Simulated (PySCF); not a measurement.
Gas-phase reaction: AlCH3 + CH3C(CH3)2CH3 ⇌ AlH(CH3)2 + C4H8 (isobutene)

Computed with PySCF and rigid-rotor harmonic-oscillator thermochemistry at 1 bar. † marks an energy on the PBE0/def2-TZVP geometry and frequencies; other levels use their own. All species are closed-shell singlets. B3LYP is the form with VWN-RPA correlation. Methyl groups turn as free rotors in AlH(CH3)2. AlCH3, AlH(CH3)2: computed as isolated molecules; such fragments, hydroxides, amides, oligomers or adducts are transient or little studied in the gas. The harmonic model lacks anharmonicity and excited electronic states, which grow with temperature; levels with a mode under 35 cm⁻¹ are left out. Internal rotation in CH3C(CH3)2CH3, C4H8 (isobutene) is treated as a harmonic vibration of one conformer, which makes the entropy rough.

ΔH° and ΔS° at 298 K: B3LYP/def2-TZVP† -49 kJ, 55 J/K; HF/def2-TZVP† -44 kJ, 55 J/K; PBE/def2-SVP -28 kJ, 56 J/K; PBE0/def2-SVP† -21 kJ, 55 J/K.

With the heat capacities included, give log10 K (1 bar) at 600, 1200, 1400, 1600, 1800 K from B3LYP/def2-TZVP†, HF/def2-TZVP†, PBE/def2-SVP, PBE0/def2-SVP†.


| T (K) | B3LYP/def2-TZVP† | HF/def2-TZVP† | PBE/def2-SVP | PBE0/def2-SVP† |
|---|---|---|---|---|
| 600 | 7.2 | 6.8 | 5.5 | 4.8 |
| 1200 | 5.1 | 4.9 | 4.3 | 3.9 |
| 1400 | 4.8 | 4.6 | 4.1 | 3.8 |
| 1600 | 4.6 | 4.4 | 4.0 | 3.7 |
| 1800 | 4.4 | 4.3 | 3.9 | 3.6 |
